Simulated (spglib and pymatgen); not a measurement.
```cif
data_F12Hf2K4
_chemical_formula_sum 'K4 Hf2 F12'
_space_group_name_H-M_alt 'P4/mnc'
_space_group_IT_number 128
_space_group_name_Hall '-P 4 2n'
_cell_length_a 6.06128
_cell_length_b 6.06128
_cell_length_c 8.87115
_cell_angle_alpha 90.000
_cell_angle_beta 90.000
_cell_angle_gamma 90.000
loop_
_atom_site_label
_atom_site_type_symbol
_atom_site_symmetry_multiplicity
_atom_site_Wyckoff_symbol
_atom_site_fract_x
_atom_site_fract_y
_atom_site_fract_z
_atom_site_occupancy
K1 K 4 d 0.00000 0.50000 0.25000 1
Hf1 Hf 2 a 0.00000 0.00000 0.00000 1
F1 F 8 h 0.29349 0.14541 0.00000 1
F2 F 4 e 0.00000 0.00000 0.22452 1
```

**Question.** Describe the stacking of atomic layers parallel to (100) and the surface mesh of an ideal cut.

**Answer.** Surface mesh 6.061 Å × 8.871 Å, angle 90.0°, area 53.77 Å². The stacking repeats (up to a lateral shift) every 6.061 Å. Layers (atoms within 0.1 Å grouped), per mesh:

```json
[
 {"layer": "1", "height (Å)": "0.00", "atoms": "F", "formal charge": "-1", "gap to next (Å)": "0.37"},
 {"layer": "2", "height (Å)": "0.37", "atoms": "F", "formal charge": "-1", "gap to next (Å)": "0.53"},
 {"layer": "3", "height (Å)": "0.90", "atoms": "F", "formal charge": "-1", "gap to next (Å)": "0.37"},
 {"layer": "4", "height (Å)": "1.27", "atoms": "F", "formal charge": "-1", "gap to next (Å)": "0.88"},
 {"layer": "5", "height (Å)": "2.15", "atoms": "F2 Hf K2", "formal charge": "+4", "gap to next (Å)": "0.88"},
 {"layer": "6", "height (Å)": "3.03", "atoms": "F", "formal charge": "-1", "gap to next (Å)": "0.37"},
 {"layer": "7", "height (Å)": "3.40", "atoms": "F", "formal charge": "-1", "gap to next (Å)": "0.53"},
 {"layer": "8", "height (Å)": "3.93", "atoms": "F", "formal charge": "-1", "gap to next (Å)": "0.37"},
 {"layer": "9", "height (Å)": "4.30", "atoms": "F", "formal charge": "-1", "gap to next (Å)": "0.88"},
 {"layer": "10", "height (Å)": "5.18", "atoms": "F2 Hf K2", "formal charge": "+4", "gap to next (Å)": "0.88"}
]
```

With formal charges K +1, Hf +4, F -1: the layers are charged, but a repeat unit that starts at layer 8 has no dipole, Tasker type II (non-polar for that cut).

Structure: Materials Project mp-8590, relaxed with DFT. By spglib and pymatgen, symprec 0.01 Å.
